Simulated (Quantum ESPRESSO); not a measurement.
K2NaYBr6, space group Fm-3m (No. 225):

```xyz
10
Lattice="0.0000 5.6758 5.6758 5.6758 0.0000 5.6758 5.6758 5.6758 0.0000" Properties=species:S:1:pos:R:3 pbc="T T T"
K      8.5136     8.5136     8.5136
K      2.8379     2.8379     2.8379
Na     5.6758     5.6758     5.6758
Y      0.0000     0.0000     0.0000
Br     2.7871     5.6758     5.6758
Br     8.5644     5.6758     5.6758
Br     5.6758     2.7871     5.6758
Br     5.6758     8.5644     5.6758
Br     5.6758     5.6758     2.7871
Br     5.6758     5.6758     8.5644
```
The geometry is a computed Materials Project entry, not a measured one. It is K2NaYBr6 in Fm-3m; whether this form has been observed was not checked. Stability against distortions was not tested. The run has no spin polarisation.

| site | Wyckoff letter | site symmetry |
|---|---|---|
| K | c | -43m |
| Na | b | m-3m |
| Y | a | m-3m |
| Br | e | 4mm |

Cores are frozen. Against all-electron runs on small test molecules, this scheme's |Vzz| missed by −5 % on Br.

### Question
Where does symmetry force the field gradient to vanish or to be axial, and what does the PAW reconstruction of the field gradient on a scalar-relativistic PBE ground state (a modified build of Quantum ESPRESSO, JTH datasets) give?

### Answer
| site | by symmetry | Vzz (a.u.) | η_Q |
|---|---|---|---|
| K | vanishes (cubic site) | 0 | – |
| Na | vanishes (cubic site) | 0 | – |
| Y | vanishes (cubic site) | 0 | – |
| Br | axial, η = 0 (an axis of order 3 or more) | 0.890 | 0.00 |
